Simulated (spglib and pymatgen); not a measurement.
Sr₂Mn₂SeO₄ in Pnma

Space group Pnma (No. 62); a = 9.6654 Å, b = 10.4486 Å, c = 6.3544 Å, α = β = γ = 90.00°

```tsv
atom	site	symmetry	x	y	z
Sr	8d	1	0.3715	0.0484	0.2652
Mn	4c	.m.	0.1201	0.7500	0.2750
Mn	4c	.m.	0.1206	0.2500	0.9680
Se	4c	.m.	0.1148	0.2500	0.4093
O	8d	1	0.0244	0.6269	0.1020
O	8d	1	0.2312	0.6247	0.4254
```

Q: Decompose the zone-centre vibrations into irreducible representations and say which are IR or Raman active.

A: Point group mmm, 36 atoms in the primitive cell, 108 modes. Γ = 15Ag + 12B1g + 15B2g + 12B3g + 12Au + 15B1u + 12B2u + 15B3u. Acoustic: B1u + B2u + B3u. IR active: 14B1u + 11B2u + 14B3u. Raman active: 15Ag + 12B1g + 15B2g + 12B3g. Silent: 12Au. (Labels as in phonopy's character tables, standard setting.)

Coordinates from mp-1201675 of the Materials Project (computed, not measured). Worked out with spglib and pymatgen to 0.01 Å.
